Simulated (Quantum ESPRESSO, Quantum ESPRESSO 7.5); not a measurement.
# Al2Se2, 1 layer: a series in biaxial strain

Aim: how the results for Al2Se2, 1 layer change with biaxial strain.

Main program and level: Quantum ESPRESSO 7.5; plane-wave DFT, PBE, GBRV ultrasoft pseudopotentials.

**1. Starting point**

The cell holds 4 atoms: 2 Se and 2 Al. Its edges and angles: a = 3.806 Å, b = 3.806 Å, c = 19.540 Å, α = 90.0°, β = 90.0°, γ = 120.0°. It derives from Al2Se2. Vacuum lies along c.

As a file:

```cif
data_structure
_symmetry_space_group_name_H-M 'P 1'
_symmetry_Int_Tables_number 1
_cell_length_a 3.8064
_cell_length_b 3.8064
_cell_length_c 19.5404
_cell_angle_alpha 90.000
_cell_angle_beta 90.000
_cell_angle_gamma 120.000
_cell_volume 245.18
loop_
_atom_site_label
_atom_site_type_symbol
_atom_site_fract_x
_atom_site_fract_y
_atom_site_fract_z
_atom_site_occupancy
Se1 Se 0.33333 0.66667 0.38382 1
Al2 Al 0.00000 0.00000 0.43808 1
Al3 Al 0.00000 0.00000 0.56192 1
Se4 Se 0.33333 0.66667 0.61618 1
```

Set-up: Cell and atoms are first relaxed; each strained cell is then held and the atoms relax in it. A periodic run with 15 Å of vacuum in the starting cell gives the vacuum levels, and bands follow along a path.

Members -2, -1, 0, 1 and 2 took the same steps and show in the table alone.

**2. Relaxing cell and ions of the reference**

What the set-up leaves free in this member is relaxed.

ref.relax.in reads:

```
&control
  prefix = 'ref.relax'
  outdir = './out'
  pseudo_dir = './pseudo'
  nstep = 80
  forc_conv_thr = 0.0004
  calculation = 'vc-relax'
  etot_conv_thr = 1e-06
/
&system
  ibrav = 0
  nat = 4
  ntyp = 2
  ecutwfc = 50
  ecutrho = 250
  occupations = 'smearing'
  smearing = 'fd'
  degauss = 0.004
/
&electrons
  conv_thr = 1e-09
  mixing_beta = 0.4
  electron_maxstep = 120
  mixing_mode = 'plain'
/
&ions
/
&cell
  cell_dofree = '2Dxy'
  press_conv_thr = 0.3
/
ATOMIC_SPECIES
  Se  78.9710  se_pbe_v1.uspp.F.UPF
  Al  26.9815  al_pbe_v1.uspp.F.UPF
CELL_PARAMETERS angstrom
  3.80640000000000 0.00000000000000 0.00000000000000
  -1.90320000000000 3.29643909696509 0.00000000000000
  0.00000000000000 0.00000000000000 19.54041475188228
ATOMIC_POSITIONS crystal
  Se  0.333333333300 0.666666666700 0.383819898156
  Al  0.000000000000 0.000000000000 0.438077056431
  Al  0.000000000000 0.000000000000 0.561922943569
  Se  0.333333333300 0.666666666700 0.616180101844
K_POINTS automatic
  12 12 1 0 0 0
```

On the command line:

```sh
OMP_NUM_THREADS=1 mpirun -n 4 pw.x -nk 4 -in ref.relax.in > ref.relax.out
```

What it wrote:

```text
Program PWSCF v.7.5 starts
[citation notice left out]

     Parallel version (MPI & OpenMP), running on       4 processor cores
     Number of MPI processes:                 4
     Threads/MPI process:                     1

     MPI processes distributed on     1 nodes
[...]
Current dimensions of program PWSCF are:
     Max number of different atomic species (ntypx) = 10
     Max number of k-points (npk) =  40000
     Max angular momentum in pseudopotentials (lmaxx) =  4
     Message from routine setup:
     using ibrav=0 with symmetry is DISCOURAGED, use correct ibrav instead

     K-points division:     npool     =       4
     Subspace diagonalization in iterative solution of the eigenvalue problem:
     a serial algorithm will be used

     G-vector sticks info
     --------------------
     sticks:   dense  smooth     PW     G-vecs:    dense   smooth      PW
     Sum         889     721    211               110189    78995   12515

     Using Slab Decomposition

     bravais-lattice index     =            0
     lattice parameter (alat)  =       7.1931  a.u.
     unit-cell volume          =    1654.5880 (a.u.)^3
     number of atoms/cell      =            4
     number of atomic types    =            2
     number of electrons       =        18.00
     number of Kohn-Sham states=           13
     kinetic-energy cutoff     =      50.0000  Ry
     charge density cutoff     =     250.0000  Ry
     scf convergence threshold =      1.0E-09
     mixing beta               =       0.4000
     number of iterations used =            8  plain     mixing
     energy convergence thresh.=      1.0E-06
     force convergence thresh. =      4.0E-04
     press convergence thresh. =      3.0E-01
     Exchange-correlation= SLA  PW   PBE  PBE
                           (   1   4   3   4   0   0   0)
     nstep                     =           80

     celldm(1)=   7.193054  celldm(2)=   0.000000  celldm(3)=   0.000000
     celldm(4)=   0.000000  celldm(5)=   0.000000  celldm(6)=   0.000000

     crystal axes: (cart. coord. in units of alat)
               a(1) = (   1.000000   0.000000   0.000000 )
               a(2) = (  -0.500000   0.866025   0.000000 )
               a(3) = (   0.000000   0.000000   5.133568 )

     reciprocal axes: (cart. coord. in units 2 pi/alat)
               b(1) = (  1.000000  0.577350 -0.000000 )
               b(2) = (  0.000000  1.154701  0.000000 )
               b(3) = (  0.000000 -0.000000  0.194796 )

     PseudoPot. # 1 for Se read from file:
     ./pseudo/se_pbe_v1.uspp.F.UPF
     Pseudo is Ultrasoft + core correction, Zval =  6.0
     Generated by new atomic code, or converted to UPF format
     Using radial grid of  877 points,  6 beta functions with:
                l(1) =   0
                l(2) =   0
                l(3) =   1
                l(4) =   1
                l(5) =   2
                l(6) =   2
     Q(r) pseudized with  8 coefficients,  rinner =    1.300   1.300   1.300
                                                       1.300   1.300

     PseudoPot. # 2 for Al read from file:
     ./pseudo/al_pbe_v1.uspp.F.UPF
     Pseudo is Ultrasoft + core correction, Zval =  3.0
     Generated by new atomic code, or converted to UPF format
     Using radial grid of  893 points,  3 beta functions with:
                l(1) =   0
                l(2) =   1
                l(3) =   2
     Q(r) pseudized with  8 coefficients,  rinner =    0.900   0.900   0.900
                                                       0.900   0.900

     atomic species   valence    mass     pseudopotential
     Se                6.00    78.97100     Se( 1.00)
     Al                3.00    26.98150     Al( 1.00)

     12 Sym. Ops. (no inversion) found

   Cartesian axes

     site n.     atom                  positions (alat units)
         1        Se     tau(   1) = (  -0.0000000   0.5773503   1.9703657  )
         2        Al     tau(   2) = (   0.0000000   0.0000000   2.2488985  )
         3        Al     tau(   3) = (   0.0000000   0.0000000   2.8846699  )
         4        Se     tau(   4) = (  -0.0000000   0.5773503   3.1632027  )

     number of k points=    19  Fermi-Dirac smearing, width (Ry)=  0.0040
                       cart. coord. in units 2pi/alat
        k(    1) = (   0.0000000   0.0000000   0.0000000), wk =   0.0138889
        k(    2) = (   0.0000000   0.0962250   0.0000000), wk =   0.0833333
        k(    3) = (   0.0000000   0.1924501   0.0000000), wk =   0.0833333
        k(    4) = (   0.0000000   0.2886751   0.0000000), wk =   0.0833333
        k(    5) = (   0.0000000   0.3849002   0.0000000), wk =   0.0833333
        k(    6) = (   0.0000000   0.4811252   0.0000000), wk =   0.0833333
        k(    7) = (   0.0000000  -0.5773503   0.0000000), wk =   0.0416667
        k(    8) = (   0.0833333   0.1443376   0.0000000), wk =   0.0833333
        k(    9) = (   0.0833333   0.2405626   0.0000000), wk =   0.1666667
        k(   10) = (   0.0833333   0.3367877   0.0000000), wk =   0.1666667
[...]
k(   19) = (   0.3333333   0.5773503   0.0000000), wk =   0.0277778

     Dense  grid:   110189 G-vectors     FFT dimensions: (  40,  40, 192)

     Smooth grid:    78995 G-vectors     FFT dimensions: (  36,  36, 180)

     Estimated max dynamical RAM per process >     180.13 MB

     Estimated total dynamical RAM >     639.81 MB

     Initial potential from superposition of free atoms

     starting charge      17.9949, renormalised to      18.0000

     negative rho (up, down):  1.160E-04 0.000E+00
     Starting wfcs are   16 randomized atomic wfcs

     total cpu time spent up to now is        1.4 secs

     per-process dynamical memory:    84.5 Mb

     Self-consistent Calculation

     iteration #  1     ecut=    50.00 Ry     beta= 0.40
     Davidson diagonalization with overlap
     ethr =  1.00E-02,  avg # of iterations =  3.3

     Threshold (ethr) on eigenvalues was too large:
     Diagonalizing with lowered threshold

     Davidson diagonalization with overlap
     ethr =  5.48E-04,  avg # of iterations =  1.6

     negative rho (up, down):  5.910E-05 0.000E+00

     total cpu time spent up to now is        4.2 secs

     total energy              =    -100.81604856 Ry
     estimated scf accuracy    <       0.10325010 Ry

     iteration #  2     ecut=    50.00 Ry     beta= 0.40
[...]
negative rho (up, down):  1.058E-04 0.000E+00

[...]
total energy              =    -100.81701883 Ry
     estimated scf accuracy    <       0.02294938 Ry

[...]
Al               0.0000000000        0.0000000000        0.4370147500
Al               0.0000000000        0.0000000000        0.5629852500
Se               0.3333333333        0.6666666667        0.6177510736

[...]
NEW-OLD atomic charge density approx. for the potential
     New effective cutoffs (rho, wfc):  249.54   49.96

     negative rho (up, down):  2.045E-04 0.000E+00

     total cpu time spent up to now is       37.2 secs

     per-process dynamical memory:   103.5 Mb

     Self-consistent Calculation

     iteration #  1     ecut=    50.00 Ry     beta= 0.40
     Davidson diagonalization with overlap
     ethr =  1.00E-06,  avg # of iterations =  6.0

     negative rho (up, down):  1.917E-04 0.000E+00

     total cpu time spent up to now is       39.5 secs

     total energy              =    -100.82346511 Ry
     estimated scf accuracy    <       0.00007562 Ry

[...]
iteration #  7     ecut=    50.00 Ry     beta= 0.40
[...]
negative rho (up, down):  1.869E-04 0.000E+00

[...]
End of self-consistent calculation

[...]
the Fermi energy is    -0.7193 ev

!    total energy              =    -100.82349422 Ry
     estimated scf accuracy    <          5.0E-10 Ry
     smearing contrib. (-TS)   =      -0.00000000 Ry
     internal energy E=F+TS    =    -100.82349422 Ry

     The total energy is F=E-TS. E is the sum of the following terms:
     one-electron contribution =    -216.66803654 Ry
     hartree contribution      =     112.34098100 Ry
     xc contribution           =     -67.99788292 Ry
     ewald contribution        =      71.50144425 Ry

     convergence has been achieved in   7 iterations

     negative rho (up, down):  1.869E-04 0.000E+00

     Forces acting on atoms (cartesian axes, Ry/au):

     atom    1 type  1   force =     0.00000000    0.00000000   -0.02316599
     atom    2 type  2   force =     0.00000000   -0.00000000   -0.01068585
     atom    3 type  2   force =     0.00000000   -0.00000000    0.01068585
     atom    4 type  1   force =     0.00000000    0.00000000    0.02316599

     Total force =     0.036079     Total SCF correction =     0.000057

     Computing stress (Cartesian axis) and pressure

     negative rho (up, down):  1.869E-04 0.000E+00
          total   stress  (Ry/bohr**3)                   (kbar)     P=        9.72
   0.00002351   0.00000000  -0.00000000            3.46        0.00       -0.00
   0.00000000   0.00002351   0.00000000            0.00        3.46        0.00
   0.00000000   0.00000000   0.00015113            0.00        0.00       22.23

     Energy error            =      2.0E-03 Ry
     Gradient error          =      2.3E-02 Ry/Bohr
     Cell gradient error     =      3.5E+00 kbar

     number of scf cycles    =   3
     number of bfgs steps    =   2

     enthalpy           old  =    -100.8214545501 Ry
     enthalpy           new  =    -100.8234942221 Ry

     CASE: enthalpy          _new < enthalpy          _old

     new trust radius        =       0.0455790917 bohr
     new conv_thr            =       0.0000000006 Ry

     new unit-cell volume =   1665.45869 a.u.^3 (   246.79551 Ang^3 )
     density =      1.42578 g/cm^3

CELL_PARAMETERS (angstrom)
   3.818883648   0.000000000   0.000000000
  -1.909441824   3.307250254   0.000000000
   0.000000000   0.000000000  19.540414752

ATOMIC_POSITIONS (crystal)
Se               0.3333333333        0.6666666667        0.3810145915
Al              -0.0000000000       -0.0000000000        0.4363861272
Al               0.0000000000       -0.0000000000        0.5636138728
Se               0.3333333333        0.6666666667        0.6189854085

[...]
NEW-OLD atomic charge density approx. for the potential
     New effective cutoffs (rho, wfc):  249.48   49.95

     negative rho (up, down):  2.274E-04 0.000E+00

     total cpu time spent up to now is       51.3 secs

     per-process dynamical memory:   103.5 Mb

[...]
!    total energy              =    -100.82588348 Ry
[...]
Total force =     0.028429     Total SCF correction =     0.000027
[...]
number of bfgs steps    =   3
[...]
new trust radius        =       0.0683686375 bohr
[...]
!    total energy              =    -100.82833639 Ry
[...]
Total force =     0.018136     Total SCF correction =     0.000014
[...]
number of bfgs steps    =   4
[...]
new trust radius        =       0.1025529562 bohr
[...]
!    total energy              =    -100.82996292 Ry
[...]
Total force =     0.004109     Total SCF correction =     0.000027
[...]
number of bfgs steps    =   5
[...]
new trust radius        =       0.0251114994 bohr
[...]
!    total energy              =    -100.83014430 Ry
[...]
Total force =     0.001608     Total SCF correction =     0.000001
[...]
number of bfgs steps    =   6
[...]
new trust radius        =       0.0276226494 bohr
[...]
!    total energy              =    -100.83039089 Ry
[...]
Total force =     0.002191     Total SCF correction =     0.000002
[...]
number of bfgs steps    =   7
[...]
new trust radius        =       0.0414339740 bohr
[...]
!    total energy              =    -100.83074770 Ry
[...]
Total force =     0.004427     Total SCF correction =     0.000003
[...]
number of bfgs steps    =   8
[...]
new trust radius        =       0.0356227153 bohr
[...]
!    total energy              =    -100.83094697 Ry
[...]
Total force =     0.004143     Total SCF correction =     0.000007
[...]
number of bfgs steps    =   9
[...]
new trust radius        =       0.0151346724 bohr
[...]
!    total energy              =    -100.83101807 Ry
[...]
Total force =     0.002422     Total SCF correction =     0.000000
[...]
number of bfgs steps    =  10
[...]
new trust radius        =       0.0071142973 bohr
[...]
!    total energy              =    -100.83102873 Ry
[...]
Total force =     0.001113     Total SCF correction =     0.000001
[...]
number of bfgs steps    =  11
[...]
new trust radius        =       0.0014645006 bohr
[...]
Self-consistent Calculation

     iteration #  1     ecut=    50.00 Ry     beta= 0.40
     Davidson diagonalization with overlap
     ethr =  1.00E-06,  avg # of iterations =  2.0

     Threshold (ethr) on eigenvalues was too large:
     Diagonalizing with lowered threshold

     Davidson diagonalization with overlap
     ethr =  7.03E-10,  avg # of iterations =  5.2

     negative rho (up, down):  1.610E-04 0.000E+00

     total cpu time spent up to now is      196.2 secs

     total energy              =    -100.83102997 Ry
     estimated scf accuracy    <       0.00000008 Ry

     iteration #  2     ecut=    50.00 Ry     beta= 0.40
[...]
negative rho (up, down):  1.612E-04 0.000E+00

[...]
total energy              =    -100.83102999 Ry
     estimated scf accuracy    <       0.00000003 Ry

     iteration #  3     ecut=    50.00 Ry     beta= 0.40
[...]
negative rho (up, down):  1.613E-04 0.000E+00

[...]
total energy
[key lines of the parts left out:]
the Fermi energy is    -0.7118 ev
```

Elapsed: 4.1 min, on 4 MPI ranks of Arm Neoverse V1, shared host; peak memory 0.84 GiB.

The steps of the relaxation:

```
step  energy less that of the first step (eV)  largest force (eV/Å)  volume (Å³)
   1                                   0.0000                0.7102       245.18
   2                                  -0.0321                0.6632       245.69
   3                                  -0.0599                0.5956       246.18
   4                                  -0.0924                0.4853       246.80
   5                                  -0.1258                0.3184       247.49
   6                                  -0.1479                0.0744       248.06
   7                                  -0.1504                0.0264       247.71
   8                                  -0.1537                0.0377       246.66
   9                                  -0.1586                0.0682       244.16
  10                                  -0.1613                0.0701       242.02
  11                                  -0.1622                0.0440       241.12
  12                                  -0.1624                0.0184       241.13
  13                                  -0.1624                0.0062       241.21
  14                                  -0.1624                0.0011       241.23
  15                                  -0.1624                0.0010       241.23
```

```
cell as run  before  after  change
      a (Å)   3.806  3.776  -0.8 %
      b (Å)   3.806  3.776  -0.8 %
```

The atoms that moved most (Å, along periodic axes as changes of fractional coordinates times the final cell, across vacuum about the mean position):

```
atom     dx     dy      dz  length
 Se1  0.000  0.000  -0.187   0.187
 Se4  0.000  0.000   0.187   0.187
 Al2  0.000  0.000  -0.081   0.081
 Al3  0.000  0.000   0.081   0.081
```

 The last row is no step: it is a fresh SCF in the final cell with a new plane-wave basis, +0 meV from the row before.

Read from the output:

| Item | Value |
| --- | --- |
| free energy | -1371.8760 eV |
| Fermi energy | -0.7173 eV |

(Part 1 of 8 ends here.)

[Logs are printed without paths, hosts, clocks, repeated set-up lines and the standing remarks that a program may print on its own settings, such as how far it seeks lower states.]

[Hosts, paths, dates, database ids (printed as entryN), source tags and the programs' standing remarks are cut or masked in the printed files.]

[Maps of the electrostatic potential energy from the unnamed code leave out the sawtooth potential of an applied field or a dipole correction, so their vacuum need not be flat; planar profiles and work functions include it.]
